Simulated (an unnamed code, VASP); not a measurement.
**Cu2IF in two plane-wave programs**

Wanted: the spread between two codes on one cell, functional and k mesh. The cell is generated by rule, not measured, and may not be a known phase. The cell is taken from a series of runs on this material, whose earlier steps may have relaxed, scaled, displaced or heated it; both programs get it as it stands.

Main program and level: unnamed code; plane waves, with VASP 6.6.1 beside it; PBEsol.

The structure was built from a prototype and need not be the compound's stable phase.

### Step 1. The structure

It takes space group Amm2 (No. 38, orthorhombic). Conventional cell: a = 4.258 Å, b = 5.183 Å, c = 6.513 Å, α = 90.00°, β = 90.00°, γ = 90.00°. Nearest to Cu lie 2 F at 2.26 Å and 2 Cu at 2.47 Å and 3 I at 2.66 Å. Cu has 1 F at 2.00 Å and 2 Cu at 2.47 Å and 2 I at 2.55 Å nearest. Nearest to I lie 5 Cu at 2.55 to 2.66 Å. F has 3 Cu at 2.00 to 2.26 Å nearest. Farther neighbours and most contacts between anions are not listed.

### Step 2. VASP: relaxation of cell and atoms, PBEsol

The relaxed volume is the usual yardstick between codes: in a stiff, nearly cubic crystal its relative difference is about their pressure difference at one cell divided by the bulk modulus.

Lines of VASP's logs that name or quote its potential files are left out.

Input file INCAR:

```
SYSTEM = Cu2IF
PREC = Accurate
ENCUT = 600
EDIFF = 1E-07
NELM = 120
ISMEAR = 0
SIGMA = 0.01
LREAL = .FALSE.
ALGO = Normal
GGA = PS
NBANDS = 24
LASPH = .TRUE.
LORBIT = 11
LWAVE = .FALSE.
LCHARG = .FALSE.
ISIF = 3
IBRION = 2
NSW = 80
EDIFFG = -0.005
GGA_COMPAT = .FALSE.
NELMIN = 4
EFERMI = MIDGAP
KPAR = 2
```

Input file POSCAR:

```
Cu2IF
1.0
    2.5914730000     -3.2564810000      0.0000000000
    2.5914730000      3.2564810000      0.0000000000
    0.0000000000      0.0000000000      4.2582900000
Cu I F
2 1 1
Direct
    0.3788009204      0.6211990796      0.7500001174
    0.5704653275      0.4295346725      0.2500001174
    0.7871619702      0.2128380298      0.7500001174
    0.2635719355      0.7364280645      0.2500001174
```

Input file KPOINTS:

```
Automatic mesh
0
Gamma
8 8 8
0 0 0
```

PAW data sets: Cu, I and F (PBE family, release 64).

On the command line:

```sh
$ mpirun -np 2 vasp_std
```

Numbers of over 12 decimals in the logs are rounded to 6 here.

The log of the run:

```text
[banner, memory and clock lines left out]
running    2 mpi-ranks, on    1 nodes
 distrk:  each k-point on    1 cores,    2 groups
 distr:  one band on    1 cores,    1 groups

 POSCAR found type information on POSCAR CuI F
 POSCAR found :  3 types and       4 ions
|                                                                             |
|               ----> ADVICE to this user running VASP <----                  |
|                                                                             |
|     You enforced a specific xc type in the INCAR file but a different       |
|     [... a line on the potential file left out ...]
|     I HOPE YOU KNOW WHAT YOU ARE DOING!                                     |
|                                                                             |

 LDA part: xc-table for (Slater+PW92), standard interpolation
 POSCAR, INCAR and KPOINTS ok, starting setup
 FFT: planning ... GRIDC
 FFT: planning ... GRID_SOFT
 FFT: planning ... GRID
 WAVECAR not read
 entering main loop
       N       E                     dE             d eps       ncg     rms          rms(c)
DAV:   1     0.325105514094E+03    0.32511E+03   -0.18068E+04  5040   0.215E+03
DAV:   2     0.283605993411E+02   -0.29674E+03   -0.28336E+03  5080   0.396E+02
DAV:   3    -0.142008892213E+02   -0.42561E+02   -0.41491E+02  7400   0.171E+02
DAV:   4    -0.156998888964E+02   -0.14990E+01   -0.14970E+01  5944   0.312E+01
DAV:   5    -0.157372454288E+02   -0.37357E-01   -0.37352E-01  7600   0.477E+00    0.108E+01
DAV:   6    -0.147495489777E+02    0.98770E+00   -0.15637E+01  6808   0.820E+01    0.668E+00
DAV:   7    -0.140708593170E+02    0.67869E+00   -0.35373E+00  6536   0.594E+01    0.279E+00
DAV:   8    -0.140794694756E+02   -0.86102E-02   -0.57173E-01  6984   0.612E+00    0.148E+00
DAV:   9    -0.140617499516E+02    0.17720E-01   -0.31783E-02  8408   0.507E+00    0.574E-01
DAV:  10    -0.140610066941E+02    0.74326E-03   -0.19415E-02  7728   0.337E+00    0.438E-01
DAV:  11    -0.140609114104E+02    0.95284E-04   -0.27545E-03  8360   0.126E+00    0.222E-01
DAV:  12    -0.140609974390E+02   -0.86029E-04   -0.14011E-03  7696   0.982E-01    0.709E-02
DAV:  13    -0.140609247704E+02    0.72669E-04   -0.26813E-04  7464   0.454E-01    0.232E-02
DAV:  14    -0.140609315597E+02   -0.67893E-05   -0.10658E-04  7576   0.156E-01    0.113E-02
DAV:  15    -0.140609306300E+02    0.92974E-06   -0.54008E-06  8096   0.687E-02    0.754E-03
DAV:  16    -0.140609305084E+02    0.12156E-06   -0.18143E-06  7784   0.250E-02    0.197E-03
DAV:  17    -0.140609304571E+02    0.51323E-07   -0.31017E-07  4504   0.909E-03
   1 F= -.14060930E+02 E0= -.14060930E+02  d E =-.140609E+02
[... from here on, the cycles between the ionic steps are left out ...]
   2 F= -.14061218E+02 E0= -.14061218E+02  d E =-.287812E-03
   3 F= -.14061226E+02 E0= -.14061226E+02  d E =-.295204E-03
   4 F= -.14061318E+02 E0= -.14061318E+02  d E =-.918800E-04
   5 F= -.14061343E+02 E0= -.14061343E+02  d E =-.117139E-03
   6 F= -.14061351E+02 E0= -.14061351E+02  d E =-.844534E-05
   7 F= -.14061363E+02 E0= -.14061363E+02  d E =-.198996E-04
   8 F= -.14061366E+02 E0= -.14061366E+02  d E =-.336416E-05
 trial-energy change:   -0.000003  1 .order   -0.000004   -0.000010    0.000001
 step:   0.7039(harm=  0.7790)  dis= 0.00016  next Energy=   -14.061366 (dE=-0.352E-05)
 bond charge predicted
       N       E                     dE             d eps       ncg     rms          rms(c)
DAV:   1    -0.140613756933E+02   -0.96107E-05   -0.21173E-04  6088   0.232E-01    0.249E-02
DAV:   2    -0.140613692620E+02    0.64312E-05   -0.83123E-05  6640   0.200E-01    0.100E-02
DAV:   3    -0.140613665479E+02    0.27141E-05   -0.15333E-05  6680   0.104E-01    0.483E-03
DAV:   4    -0.140613662174E+02    0.33059E-06   -0.82406E-07  7560   0.285E-02    0.230E-03
DAV:   5    -0.140613661226E+02    0.94783E-07   -0.20939E-07  2672   0.215E-02
   9 F= -.14061366E+02 E0= -.14061366E+02  d E =-.342331E-05
 curvature:  -0.47 expect dE=-0.155E-05 dE for cont linesearch -0.249E-07
 trial: gam= 0.18366 g(F)=  0.183E-05 g(S)=  0.148E-05 ort =-0.119E-05 (trialstep = 0.851E+00)
 search vector abs. value=  0.377E-05
 reached required accuracy - stopping structural energy minimisation
```

Hardware: 2 MPI ranks of Intel Xeon Platinum 8559C (Emerald Rapids), shared host.

OUTCAR, selected parts (step 2):

```text
ion  position               nearest neighbor table
   1  0.379  0.621  0.750-   4 2.26   4 2.26   2 2.47   2 2.47   3 2.66   3 2.66   3 2.66
   2  0.570  0.430  0.250-   4 2.00   1 2.47   1 2.47   3 2.55   3 2.55
   3  0.787  0.213  0.750-   2 2.55   2 2.55   1 2.66   1 2.66   1 2.66
   4  0.264  0.736  0.250-   2 2.00   1 2.26   1 2.26

  LATTYP: Found a base centered orthorhombic cell.
 ALAT       =     5.1829460000
 B/A-ratio  =     1.2566139026
 C/A-ratio  =     0.8215964434

 Subroutine GETGRP returns: Found  4 space group operations
 (whereof  2 operations were pure point group operations)

The static configuration has the point symmetry C_1h.
 The point group associated with its full space group is C_2v.

 Found    105 irreducible k-points:

   k-points           NKPTS =    105   k-points in BZ     NKDIM =    105   number of bands    NBANDS=     24

   dimension x,y,z NGX =    36 NGY =   36 NGZ =   36
   dimension x,y,z NGXF=    72 NGYF=   72 NGZF=   72

   ENCUT  =  600.0 eV  44.10 Ry    6.64 a.u.   8.31  8.31  8.50*2*pi/ulx,y,z

   NELECT =      36.0000    total number of electrons

 k-points in reciprocal lattice and weights: Automatic mesh
   0.00000000  0.00000000  0.00000000       0.002
   0.12500000  0.00000000  0.00000000       0.008
   0.25000000  0.00000000  0.00000000       0.008
   0.37500000  0.00000000  0.00000000       0.008
   0.50000000  0.00000000  0.00000000       0.004
   0.12500000  0.12500000  0.00000000       0.004
   0.25000000  0.12500000  0.00000000       0.008
   0.37500000  0.12500000  0.00000000       0.008
   0.50000000  0.12500000  0.00000000       0.008
[...]
-0.37500000  0.37500000  0.50000000       0.004
   0.50000000  0.50000000  0.50000000       0.002

 average (electrostatic) potential at core
       1 -65.0698       2 -65.0441       3 -91.8546       4 -74.2985

 E-fermi :   5.1537

 k-point     1 :       0.0000    0.0000    0.0000
  band No.  band energies     occupation
    ...
     14       3.4972      2.00000
     15       3.5410      2.00000
     16       3.9609      2.00000
     17       4.3028      2.00000
     18       4.6853      2.00000
     19       5.4062      0.00000
     20       7.5099      0.00000
     21       8.3890      0.00000
     22      11.4704      0.00000
     23      12.5878      0.00000
    ...

 k-point     2 :       0.1250    0.0000    0.0000
  band No.  band energies     occupation
    ...
     14       3.5152      2.00000
     15       3.6407      2.00000
     16       4.0068      2.00000
     17       4.3178      2.00000
     18       4.7021      2.00000
     19       5.9237      0.00000
     20       7.6358      0.00000
     21       8.6463      0.00000
     22      11.2644      0.00000
     23      12.1527      0.00000
    ...

 k-point     3 :       0.2500    0.0000    0.0000
  band No.  band energies     occupation
    ...
     14       3.5573      2.00000
     15       3.6404      2.00000
     16       4.0297      2.00000
     17       4.3404      2.00000
     18       4.7478      2.00000
     19       6.7732      0.00000
     20       7.9906      0.00000
     21       9.2683      0.00000
     22      11.1387      0.00000
     23      11.3297      0.00000
    ...

  Total        0.0066174      0.0030737     -0.0083445      0.0000000      0.0000000      0.0000000
  in kB        0.1476556      0.0685837     -0.1861917      0.0000000      0.0000000      0.0000000
  external PRESSURE =       0.0100159 kB  Pullay stress =       0.0000000 kB

  energy-cutoff  :      600.00
  volume of cell :       71.80
      direct lattice vectors                 reciprocal lattice vectors
     2.586009426 -3.255825161  0.000000000     0.193348096 -0.153570900  0.000000000
     2.586009426  3.255825161  0.000000000     0.193348096  0.153570900  0.000000000
     0.000000000  0.000000000  4.264116845     0.000000000  0.000000000  0.234515150

 POSITION                                       TOTAL-FORCE (eV/Angst)
 -----------------------------------------------------------------------------------
      2.58601      0.79086      3.19809         0.000000      0.000744      0.000000
      2.58601     -0.46548      1.06603         0.000000     -0.000516      0.000000
      2.58601     -1.87023      3.19809         0.000000     -0.004418      0.000000
      2.58601      1.54484      1.06603         0.000000      0.004189      0.000000
 -----------------------------------------------------------------------------------
    total drift:                                0.000000     -0.001378      0.000000

  FREE ENERGIE OF THE ION-ELECTRON SYSTEM (eV)
  ---------------------------------------------------
  free  energy   TOTEN  =       -14.0613661226 eV

  energy  without entropy=      -14.0613661226  energy(sigma->0) =      -14.06136612

 reached required accuracy - stopping structural energy minimisation

 total charge
# of ion       s       p       d       tot
------------------------------------------
    1        0.308   0.261   9.344   9.914
    2        0.336   0.272   9.329   9.937
    3        1.500   2.721   0.074   4.295
    4        1.737   4.277   0.000   6.014
--------------------------------------------------
tot          3.881   7.532  18.747  30.160

[... 3 further parts left out ...]
```

CONTCAR:

```
Cu2IF
   1.00000000000000
     2.5860094257548569   -3.2558251613029316    0.0000000000000000
     2.5860094257548569    3.2558251613029316    0.0000000000000000
     0.0000000000000000    0.0000000000000000    4.2641168454602214
  Cu              I               F
     2     1     1
Direct
     0.3785472141689337    0.6214527858310663    0.7500001173999991
     0.5714834915778283    0.4285165084221714    0.2500001173999991
     0.7872124137636295    0.2127875862363706    0.7500001173999991
     0.2627570340896211    0.7372429659103790    0.2500001173999991
```

This run has no spin polarisation, so a moment on Cu, if there is one, isn't seen. The run keeps the 4 symmetry operations of its start, so it cannot find a distortion of lower symmetry.

(Continued in part 2 of 2.)

[Lines on the potential files, build, host, timing and source positions are cut from VASP's logs without a mark.]

[Logs are printed without paths, hosts, clocks, repeated set-up lines and the standing remarks that a program may print on its own settings, such as how far it seeks lower states.]

[Hosts, paths, dates, database ids (printed as entryN), source tags and the programs' standing remarks are cut or masked in the printed files.]

[VASP runs that did not converge can be left out without a line of their own.]
